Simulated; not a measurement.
Input and output of a self-consistent single point for a (001) slab of ScB2 (parent structure as set up here; 12 atoms in the cell).

Computed with PBE (plane waves, PAW).

The change in words: lattice scaled in the plane by 1.015; basis.ecutwfc: 420 eV → 250 eV. Reference geometry:
```
ScB2
1.0
    3.99920     0.00000     0.00000
   -3.99920     3.99920     0.00000
    0.00000     0.00000    25.89750
B Sc
8 4
Cartesian
  1.99960   0.00000  10.82780
  0.00000   1.99960  10.82780
  0.00000   1.99960   8.00000
  1.99960   0.00000   8.00000
  1.99960   0.00000  16.48360
  0.00000   1.99960  16.48360
  0.00000   1.99960  13.65570
  1.99960   0.00000  13.65570
  0.00000   0.00000  12.24180
  1.99960   1.99960   9.41390
  0.00000   0.00000  17.89750
  1.99960   1.99960  15.06960
```

Reference input (self-consistent single point, DFT, PBE, plane waves, default PAW files): basis.ecutwfc = 420 eV; kpoints.mp_grid.grid = 6 6 1; hamiltonian.xc = pbe; hamiltonian.pseudopotentials = {kind: paw} (the program's default PAW files); scf.occupations.method = cold; scf.occupations.width = 0.1 eV; efield.axis = 3; efield.dipole_correction = true. This run's input differs from it in these lines:

Input for the program:
```diff
@@ -2,4 +2,4 @@
   lattice:
-    - [3.999201, 0.000000, 0.000000]
-    - [-3.999201, 3.999201, 0.000000]
+    - [4.059189, 0.000000, 0.000000]
+    - [-4.059189, 4.059189, 0.000000]
     - [0.000000, 0.000000, 25.897500]
@@ -19,3 +19,3 @@
 basis:
-  ecutwfc: 420.0
+  ecutwfc: 250.0
 kpoints:
```

Output, abridged:

```
SCF iter   1: F=—  HF=-9771.956754 eV  |F-HF|=—  |Δ(HF+E_count)|=         —  Δρ=1.01e-2  dr2=1.10e1  ethr=1.77e-3  p=0.267 e·Å  D=1.13e-1 V/Å  ΔV_dip=-2.93 eV  dr2_dipole=4.16e0  V_vac-E_F(+/−)=2.09/5.02 eV  ⟨swp⟩=10.5  Hψ=2363  notcnv=0
all-band conjugate gradients solve this SCF's bands
efield: sawtooth ramp at fractional position 0.9500 (placed from the atoms, in the widest stretch of the axis that holds none …
   [... lines left out ...]
WARN: efield: at this solve's end the planar-averaged density reaches 1.44e-5 e/Å³ inside the ramp window [0.9114, 0.0886] (bound 1e-5 e/Å³) …
SCF 1 converged in 11 iterations: F = -9771.641210 eV  dr2 = 1.30e-8
Stability not checked (fill_not_monotonic)
Free energy (F): -9771.641210 eV
Internal energy: -9771.631767 eV  (E = F + TS)
E sigma→0 (E₀):  -9771.638062 eV
Entropy (-TS):   -0.009443 eV (-0.787 meV/atom)
Fermi energy:    0.726115 eV
Dipole field:    D = 0.086149 V/Å  (p = 0.203154 e·Å, saw-weighted, corrected)
Work function:   Φ+ = 2.9079 eV   Φ− = 5.1395 eV
Levels:          The Fermi level and band energies are counted from a zero that moves with the ramp; work functions are not
   [... lines left out ...]
  atom   6  B      0.00000000     0.00000000     0.25377207
  atom   7  B      0.00000000     0.00000000     0.05515448
  atom   8  B      0.00000000     0.00000000     0.05515448
  atom   9  Sc     0.00000000     0.00000000    -0.10907412
  atom  10  Sc     0.00000000     0.00000000    -0.07597851
  atom  11  Sc     0.00000000     0.00000000    -1.85611803
  atom  12  Sc    -0.00000000     0.00000000     0.02134295
```

The run converged in 11 iterations. Against the reference run the free energy goes up by 223 meV/atom and the largest force goes from 1.752 to 1.856 eV/Å.

The starting cell was generated: these elements placed on a structure prototype, without a prior relaxation; it need not be a known phase or ordering of this composition. The slab is cut from that crystal, and its faces are unrelaxed. For this run, on top of that: lattice scaled in the plane by 1.015. Spin polarisation is off, though cut faces can carry moments; the slab shows no gap. Forces in this geometry exceed 1 eV/Å. The cutoff lies below the one recommended for these files.
